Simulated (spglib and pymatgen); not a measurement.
TiIN: orthorhombic, a = 3.5305 Å, b = 3.9516 Å, c = 9.3059 Å, α = 90.00°, β = 90.00°, γ = 90.00°.

Question: Compute d for (-1 -2 3) and (3 -1 -2) and their interplanar angle.

Answer: d(-1 -2 3) = 1.507 Å, d(3 -1 -2) = 1.096 Å, angle between normals 107.5°; both lie in the zone [111].

Question: Give the spacings of the planes (3 -2 -1) and (-2 3 2) and the angle between them.

Answer: d(3 -2 -1) = 1.005 Å, d(-2 3 2) = 1.030 Å, angle between normals 156.9°; both lie in the zone [-1 -4 5].

Question: Give the spacings of the planes (-2 1 2) and (-1 0 1) and the angle between them.

Answer: d(-2 1 2) = 1.523 Å, d(-1 0 1) = 3.301 Å, angle between normals 22.7°; both lie in the zone [101].

Coordinates from mp-27848 of the Materials Project (computed, not measured). Worked out with spglib and pymatgen to 0.01 Å.
